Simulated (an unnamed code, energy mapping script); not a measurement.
## MnI: J from the energies of magnetic orders

Wanted: the magnetic order of MnI, its couplings and an estimate of its ordering temperature, by PBE+U with a computed U.

Method: PBE with U on Mn d by linear response, ortho-atomic projectors; plane waves, U on orthogonalised atomic orbitals unless named otherwise, collinear spin, no spin–orbit coupling, in the unnamed code.

Most raw output is cut from this account.

### 1. Starting point

Symmetry: F-43m, No. 216, cubic system. Conventional cell: a = 7.362 Å, b = 7.362 Å, c = 7.362 Å, α = 90.00°, β = 90.00°, γ = 90.00°. Nearest to Mn lie 4 I at 3.19 Å. Nearest to I lie 4 Mn at 3.19 Å. invented: CuI (F-43m) with Mn for Cu. Farther neighbours and most contacts between anions are not listed.

Coordinates:

```cif
data_structure
_symmetry_space_group_name_H-M 'F-43m'
_symmetry_Int_Tables_number 216
_cell_length_a 7.3621
_cell_length_b 7.3621
_cell_length_c 7.3621
_cell_angle_alpha 90.000
_cell_angle_beta 90.000
_cell_angle_gamma 90.000
_cell_volume 399.03
loop_
_atom_site_label
_atom_site_type_symbol
_atom_site_symmetry_multiplicity
_atom_site_Wyckoff_symbol
_atom_site_fract_x
_atom_site_fract_y
_atom_site_fract_z
_atom_site_occupancy
Mn1 Mn 4 d 0.25000 0.25000 0.75000 1
I1 I 4 a 0.00000 0.00000 0.00000 1
```

This cell was built for the study (invented: CuI (F-43m) with Mn for Cu), not taken from an experiment; the compound need not form in this structure.

The cell was relaxed beforehand in the unnamed code under PBE with U = 4 eV on Mn d, ortho-atomic projectors, from parallel moments.

With a computed U no number in the result is fitted to experiment, though U carries the errors of its own one-shot run.

### 2. The Hubbard U from the response of the shell

A small shift of the shell's potential moves charge, once with all else frozen (χ₀) and once with the crystal screening it (χ); U is the difference of their inverses, taken as matrices. The response is summed over a mesh of wavevectors, so that a shifted site feels less of its own images.

The input, input.yaml:

```yaml
crystal:
  lattice:
    - [0.0, -3.681062287, -3.681062287]
    - [0.0, 3.681062287, -3.681062287]
    - [7.362124574, 0.0, 0.0]
  atoms:
    - { symbol: Mn, position: [0.0, 0.5, 0.75], spin: 4.5 }
    - { symbol: Mn, position: [0.5, 0.0, 0.25], spin: -4.5 }
    - { symbol: I, position: [0.5, 0.5, 0.5] }
    - { symbol: I, position: [0.0, 0.0, 0.0] }
magnetization:
  spin_polarized: true
kpoints:
  mp_grid: { grid: [4, 4, 4] }
hamiltonian:
  xc: pbe
  hubbard:
    sites: [{ species: Mn, l: d, u_eff: linear-response }]
    projectors: ortho-atomic
    lr: { qmesh: [2, 2, 1], qmesh_shift: [0.5, 0.5, 0.5] }
scf:
  occupations: { method: fermi_dirac, width: 0.05 }
output:
  eigenvalues: true
```

Started as:

```
> dft run input.yaml --threads 4 --pin off --max-ram 8192MiB --backend cpu --events-out ev --progress --plain --runs-dir out
```

The job ended after 61 s (4 threads of Arm Neoverse V1, shared host; peak memory 1.4 GiB).

Site by site:

```
site  electrons  χ₀ (1/eV)  χ (1/eV)  U (eV)
 Mn1      5.400     -2.181   -0.3148    2.72
 Mn2      5.400     -2.181   -0.3148    2.72
```

For Mn1 the on-site elements alone give 1/χ₀ − 1/χ = 2.72 eV, the inverses of the full matrices 2.72 eV, and the program reports 2.72 eV. The state, moments and gap printed next belong to the closing SCF at this U.

The mean over each element's sites is typed into the runs below, where the first set of runs used U = 4 eV on Mn d, ortho-atomic projectors.

### 3. A run to fix the orbital filling

A corrected shell can settle in several orbital fillings. One parallel run, with an occupation width a fifth wider than the orders use, therefore is to supply the occupation matrices. All orders start from them.

The input, input.yaml:

```yaml
crystal:
  lattice:
    - [0.0, 3.681062287, 3.681062287]
    - [3.681062287, 0.0, 3.681062287]
    - [3.681062287, 3.681062287, 0.0]
  atoms:
    - { symbol: Mn, position: [0.25, 0.25, 0.25], spin: 4.5 }
    - { symbol: I, position: [0.0, 0.0, 0.0] }
magnetization:
  spin_polarized: true
kpoints:
  mp_grid: { grid: [9, 9, 9] }
hamiltonian:
  xc: pbe
  hubbard:
    sites: [{ species: Mn, l: d, u_eff: 2.72 }]
    projectors: ortho-atomic
scf:
  occupations: { method: fermi_dirac, width: 0.06 }
output:
  eigenvalues: true
```

It took 8.4 s on 4 threads; peak memory 0.55 GiB.

This step gave:

- final state: ferromagnetic
- electrons in the corrected shells: 5.089 e
- largest moment: 5.159 μB

### 4. Order 1: parallel, cell A of 4 atoms

The parallel order is the zero of energy for this cell and mesh.

The input, input.yaml:

```yaml
crystal:
  lattice:
    - [0.0, -3.681062287, -3.681062287]
    - [0.0, 3.681062287, -3.681062287]
    - [7.362124574, 0.0, 0.0]
  atoms:
    - { symbol: Mn, position: [0.0, 0.5, 0.75], spin: 4.5 }
    - { symbol: Mn, position: [0.5, 0.0, 0.25], spin: 4.5 }
    - { symbol: I, position: [0.5, 0.5, 0.5] }
    - { symbol: I, position: [0.0, 0.0, 0.0] }
magnetization:
  spin_polarized: true
kpoints:
  mp_grid: { grid: [7, 7, 5] }
hamiltonian:
  xc: pbe
  hubbard:
    sites:
      - { species: Mn, l: d, u_eff: 2.72 }
      - { site: 0, l: d, u_eff: 2.72, starting_ns: [{ spin: up, occupation_matrix: mn1_major }, { spin: down, occupation_matrix: mn1_minor }] }
      - { site: 1, l: d, u_eff: 2.72, starting_ns: [{ spin: up, occupation_matrix: mn1_major }, { spin: down, occupation_matrix: mn1_minor }] }
    projectors: ortho-atomic
    occupation_matrices:
      mn1_major:
        matrix:
          - [0.999, 0.0, 0.0, 0.0, 0.0]
          - [0.0, 0.999, 0.0, 0.0, 0.0]
          - [0.0, 0.0, 0.999, 0.0, 0.0]
          - [0.0, 0.0, 0.0, 0.999, 0.0]
          - [0.0, 0.0, 0.0, 0.0, 0.999]
      mn1_minor:
        matrix:
          - [0.006, 0.0, 0.0, 0.0, 0.0]
          - [0.0, 0.027, 0.0, 0.0, 0.0]
          - [0.0, 0.0, 0.027, 0.0, 0.0]
          - [0.0, 0.0, 0.0, 0.006, 0.0]
          - [0.0, 0.0, 0.0, 0.0, 0.027]
scf:
  occupations: { method: fermi_dirac, width: 0.05 }
output:
  eigenvalues: true
```

Run time: 28 s. Hardware: 4 threads; peak memory 0.78 GiB.

Spin moment in the sphere by atom:

```
atom  spin moment in the sphere (μB)
 Mn1                            5.17
 Mn2                            5.17
  I3                            0.17
  I4                            0.17
```

The run ends ferromagnetic.

### 5. Run 2 (compensated +−; cell A, 4 atoms)

This order reverses 8 of the 12 neighbours at 5.21 Å and 0 of the 6 neighbours at 7.36 Å, counted for an average magnetic atom.

input.yaml: that of step 4 with these lines changed.

```diff
@@ -7,3 +7,3 @@
     - { symbol: Mn, position: [0.0, 0.5, 0.75], spin: 4.5 }
-    - { symbol: Mn, position: [0.5, 0.0, 0.25], spin: 4.5 }
+    - { symbol: Mn, position: [0.5, 0.0, 0.25], spin: -4.5 }
     - { symbol: I, position: [0.5, 0.5, 0.5] }
@@ -20,3 +20,3 @@
       - { site: 0, l: d, u_eff: 2.72, starting_ns: [{ spin: up, occupation_matrix: mn1_major }, { spin: down, occupation_matrix: mn1_minor }] }
-      - { site: 1, l: d, u_eff: 2.72, starting_ns: [{ spin: up, occupation_matrix: mn1_major }, { spin: down, occupation_matrix: mn1_minor }] }
+      - { site: 1, l: d, u_eff: 2.72, starting_ns: [{ spin: up, occupation_matrix: mn1_minor }, { spin: down, occupation_matrix: mn1_major }] }
     projectors: ortho-atomic
```

Run time: 17 s. Hardware: 4 threads; peak memory 0.77 GiB; 60 s of CPU time.

Spin moment in the sphere by atom:

```
atom  spin moment in the sphere (μB)
 Mn1                            5.11
 Mn2                           -5.11
  I3                            0.00
  I4                            0.00
```

The run ends antiferromagnetic, 83.90 meV a magnetic atom below the parallel order of its cell (energies taken at zero occupation width, not the printed F).

### 6. Parallel start in cell B (4 atoms)

A new cell needs its own zero of energy.

This run holds the same structure in another cell (c 7.362 → 9.017 Å, α 90.0 → 73.2°, β 90.0 → 73.2°, γ 90.0 → 60.0°).

input.yaml: that of step 5 with these lines changed.

```diff
@@ -3,7 +3,7 @@
     - [0.0, -3.681062287, -3.681062287]
-    - [0.0, 3.681062287, -3.681062287]
-    - [7.362124574, 0.0, 0.0]
+    - [-3.681062287, 0.0, -3.681062287]
+    - [3.681062287, 3.681062287, -7.362124574]
   atoms:
-    - { symbol: Mn, position: [0.0, 0.5, 0.75], spin: 4.5 }
-    - { symbol: Mn, position: [0.5, 0.0, 0.25], spin: -4.5 }
+    - { symbol: Mn, position: [0.125, 0.125, 0.625], spin: 4.5 }
+    - { symbol: Mn, position: [0.625, 0.625, 0.125], spin: 4.5 }
     - { symbol: I, position: [0.5, 0.5, 0.5] }
@@ -13,3 +13,3 @@
 kpoints:
-  mp_grid: { grid: [7, 7, 5] }
+  mp_grid: { grid: [8, 8, 8] }
 hamiltonian:
@@ -20,3 +20,3 @@
       - { site: 0, l: d, u_eff: 2.72, starting_ns: [{ spin: up, occupation_matrix: mn1_major }, { spin: down, occupation_matrix: mn1_minor }] }
-      - { site: 1, l: d, u_eff: 2.72, starting_ns: [{ spin: up, occupation_matrix: mn1_minor }, { spin: down, occupation_matrix: mn1_major }] }
+      - { site: 1, l: d, u_eff: 2.72, starting_ns: [{ spin: up, occupation_matrix: mn1_major }, { spin: down, occupation_matrix: mn1_minor }] }
     projectors: ortho-atomic
```

The job ended after 39 s (4 threads; peak memory 1.2 GiB).

The run ends ferromagnetic. For each magnetic atom its energy differs from the parallel run of the first cell by 0.89 meV, an error that one common reference would have brought in.

### 7. Order 4: compensated +−, cell B of 4 atoms

This order reverses 6 of the 12 neighbours at 5.21 Å and 6 of the 6 neighbours at 7.36 Å, counted for an average magnetic atom.

input.yaml: that of step 6 with these lines changed.

```diff
@@ -7,3 +7,3 @@
     - { symbol: Mn, position: [0.125, 0.125, 0.625], spin: 4.5 }
-    - { symbol: Mn, position: [0.625, 0.625, 0.125], spin: 4.5 }
+    - { symbol: Mn, position: [0.625, 0.625, 0.125], spin: -4.5 }
     - { symbol: I, position: [0.5, 0.5, 0.5] }
@@ -20,3 +20,3 @@
       - { site: 0, l: d, u_eff: 2.72, starting_ns: [{ spin: up, occupation_matrix: mn1_major }, { spin: down, occupation_matrix: mn1_minor }] }
-      - { site: 1, l: d, u_eff: 2.72, starting_ns: [{ spin: up, occupation_matrix: mn1_major }, { spin: down, occupation_matrix: mn1_minor }] }
+      - { site: 1, l: d, u_eff: 2.72, starting_ns: [{ spin: up, occupation_matrix: mn1_minor }, { spin: down, occupation_matrix: mn1_major }] }
     projectors: ortho-atomic
```

It took 27 s on 4 threads; peak memory 1.1 GiB; 1.7 min of CPU time.

The run ends antiferromagnetic, 64.75 meV a magnetic atom below the parallel order of its cell (energies taken at zero occupation width, not the printed F).

### 8. Order 5: parallel, cell C of 6 atoms

The parallel order again, as the reference for this cell.

The input, input.yaml:

```yaml
crystal:
  lattice:
    - [0.0, -3.681062287, -3.681062287]
    - [-7.362124574, 0.0, 0.0]
    - [3.681062287, 7.362124574, -3.681062287]
  atoms:
    - { symbol: Mn, position: [0.166666667, 0.416666667, 0.333333333], spin: 4.5 }
    - { symbol: Mn, position: [0.833333333, 0.083333333, 0.666666667], spin: 4.5 }
    - { symbol: Mn, position: [0.5, 0.75, 0.0], spin: 4.5 }
    - { symbol: I, position: [0.666666667, 0.666666667, 0.333333333] }
    - { symbol: I, position: [0.333333333, 0.333333333, 0.666666667] }
    - { symbol: I, position: [0.0, 0.0, 0.0] }
magnetization:
  spin_polarized: true
kpoints:
  mp_grid: { grid: [7, 7, 7] }
hamiltonian:
  xc: pbe
  hubbard:
    sites:
      - { species: Mn, l: d, u_eff: 2.72 }
      - { site: 0, l: d, u_eff: 2.72, starting_ns: [{ spin: up, occupation_matrix: mn1_major }, { spin: down, occupation_matrix: mn1_minor }] }
      - { site: 1, l: d, u_eff: 2.72, starting_ns: [{ spin: up, occupation_matrix: mn1_major }, { spin: down, occupation_matrix: mn1_minor }] }
      - { site: 2, l: d, u_eff: 2.72, starting_ns: [{ spin: up, occupation_matrix: mn1_major }, { spin: down, occupation_matrix: mn1_minor }] }
    projectors: ortho-atomic
    occupation_matrices:
      mn1_major:
        matrix:
          - [0.999, 0.0, 0.0, 0.0, 0.0]
          - [0.0, 0.999, 0.0, 0.0, 0.0]
          - [0.0, 0.0, 0.999, 0.0, 0.0]
          - [0.0, 0.0, 0.0, 0.999, 0.0]
          - [0.0, 0.0, 0.0, 0.0, 0.999]
      mn1_minor:
        matrix:
          - [0.006, 0.0, 0.0, 0.0, 0.0]
          - [0.0, 0.027, 0.0, 0.0, 0.0]
          - [0.0, 0.0, 0.027, 0.0, 0.0]
          - [0.0, 0.0, 0.0, 0.006, 0.0]
          - [0.0, 0.0, 0.0, 0.0, 0.027]
scf:
  occupations: { method: fermi_dirac, width: 0.05 }
output:
  eigenvalues: true
```

Wall time 1.9 min (4 threads); peak memory 2.2 GiB.

The run ends ferromagnetic. For each magnetic atom its energy differs from the parallel run of the first cell by 0.08 meV, an error that one common reference would have brought in.

### 9. Order 6: uncompensated ++−, cell C of 6 atoms

This order reverses 6.67 of the 12 neighbours at 5.21 Å and 2.67 of the 6 neighbours at 7.36 Å, counted for an average magnetic atom.

input.yaml: that of step 8 with these lines changed.

```diff
@@ -8,3 +8,3 @@
     - { symbol: Mn, position: [0.833333333, 0.083333333, 0.666666667], spin: 4.5 }
-    - { symbol: Mn, position: [0.5, 0.75, 0.0], spin: 4.5 }
+    - { symbol: Mn, position: [0.5, 0.75, 0.0], spin: -4.5 }
     - { symbol: I, position: [0.666666667, 0.666666667, 0.333333333] }
@@ -23,3 +23,3 @@
       - { site: 1, l: d, u_eff: 2.72, starting_ns: [{ spin: up, occupation_matrix: mn1_major }, { spin: down, occupation_matrix: mn1_minor }] }
-      - { site: 2, l: d, u_eff: 2.72, starting_ns: [{ spin: up, occupation_matrix: mn1_major }, { spin: down, occupation_matrix: mn1_minor }] }
+      - { site: 2, l: d, u_eff: 2.72, starting_ns: [{ spin: up, occupation_matrix: mn1_minor }, { spin: down, occupation_matrix: mn1_major }] }
     projectors: ortho-atomic
```

Run time: 2.7 min. Hardware: 4 threads; peak memory 2.2 GiB; 9.8 min of CPU time.

The run ends ferrimagnetic, 75.28 meV a magnetic atom below the parallel order of its cell (energies taken at zero occupation width, not the printed F).

### 10. Run 7 (parallel; cell D, 6 atoms)

This run holds the same structure in another cell (b 7.362 → 5.206 Å, c 9.017 → 11.641 Å, α 114.1 → 102.9°, β 106.8 → 102.9°).

The input, input.yaml:

```yaml
crystal:
  lattice:
    - [0.0, 3.681062287, 3.681062287]
    - [0.0, 3.681062287, -3.681062287]
    - [-11.043186861, -3.681062287, 0.0]
  atoms:
    - { symbol: Mn, position: [0.416666667, 0.916666667, 0.833333333], spin: 4.5 }
    - { symbol: Mn, position: [0.75, 0.25, 0.5], spin: 4.5 }
    - { symbol: Mn, position: [0.083333333, 0.583333333, 0.166666667], spin: 4.5 }
    - { symbol: I, position: [0.0, 0.0, 0.0] }
    - { symbol: I, position: [0.333333333, 0.333333333, 0.666666667] }
    - { symbol: I, position: [0.666666667, 0.666666667, 0.333333333] }
magnetization:
  spin_polarized: true
kpoints:
  mp_grid: { grid: [7, 7, 7] }
hamiltonian:
  xc: pbe
  hubbard:
    sites:
      - { species: Mn, l: d, u_eff: 2.72 }
      - { site: 0, l: d, u_eff: 2.72, starting_ns: [{ spin: up, occupation_matrix: mn1_major }, { spin: down, occupation_matrix: mn1_minor }] }
      - { site: 1, l: d, u_eff: 2.72, starting_ns: [{ spin: up, occupation_matrix: mn1_major }, { spin: down, occupation_matrix: mn1_minor }] }
      - { site: 2, l: d, u_eff: 2.72, starting_ns: [{ spin: up, occupation_matrix: mn1_major }, { spin: down, occupation_matrix: mn1_minor }] }
    projectors: ortho-atomic
    occupation_matrices:
      mn1_major:
        matrix:
          - [0.999, 0.0, 0.0, 0.0, 0.0]
          - [0.0, 0.999, 0.0, 0.0, 0.0]
          - [0.0, 0.0, 0.999, 0.0, 0.0]
          - [0.0, 0.0, 0.0, 0.999, 0.0]
          - [0.0, 0.0, 0.0, 0.0, 0.999]
      mn1_minor:
        matrix:
          - [0.006, 0.0, 0.0, 0.0, 0.0]
          - [0.0, 0.027, 0.0, 0.0, 0.0]
          - [0.0, 0.0, 0.027, 0.0, 0.0]
          - [0.0, 0.0, 0.0, 0.006, 0.0]
          - [0.0, 0.0, 0.0, 0.0, 0.027]
scf:
  occupations: { method: fermi_dirac, width: 0.05 }
output:
  eigenvalues: true
```

The job ended after 71 s (4 threads; peak memory 1.6 GiB; 4.3 min of CPU time).

The run ends ferromagnetic. For each magnetic atom its energy differs from the parallel run of the first cell by 0.13 meV, an error that one common reference would have brought in.

(Part 1 of 2 ends here.)

[Logs and program files are shortened in this print: banners, set-up blocks, solver, clock and traceback lines can be left out without a mark of their own.]

[Logs are printed without paths, hosts, clocks, repeated set-up lines and the standing remarks that a program may print on its own settings, such as how far it seeks lower states.]

[Hosts, paths, dates, database ids (printed as entryN), source tags and the programs' standing remarks are cut or masked in the printed files.]

[Where a cell is said to come from a database of computed structures, the database is the Materials Project.]
